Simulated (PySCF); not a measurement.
Constitutional and geometric isomers with formula CH5BSi. All species are isolated molecules in the gas phase. One relaxed conformer stands for each flexible species; it need not be the lowest. Strings in code marks are SMILES.

These are r2SCAN-D4/def2-TZVP run with PySCF values and carry that method's errors. All candidates: neutral, multiplicity 1. Delta-SCF ions had no search for a lower state. Excitations are Tamm–Dancoff values on a coarser integration grid. The basis has no diffuse functions, so Rydberg states are missing or too high.

- LUMO: -1.89 eV
- vertical ionisation energy (Delta-SCF): 9.15 eV
- S1 excitation (TDA): 4.21 eV

### Question
Which member has these values?
A) `B1C[SiH2]1`
B) `[H]/B=C\[SiH3]`
C) `C=B[SiH3]`
D) `BC=[SiH2]`

### Answer
B, `[H]/B=C\[SiH3]`. The others give `C=B[SiH3]`: -2.62 eV, 8.84 eV, 3.15 eV; `B1C[SiH2]1`: -2.16 eV, 9.02 eV, 4.40 eV; `BC=[SiH2]`: -2.99 eV, 9.47 eV, 4.38 eV
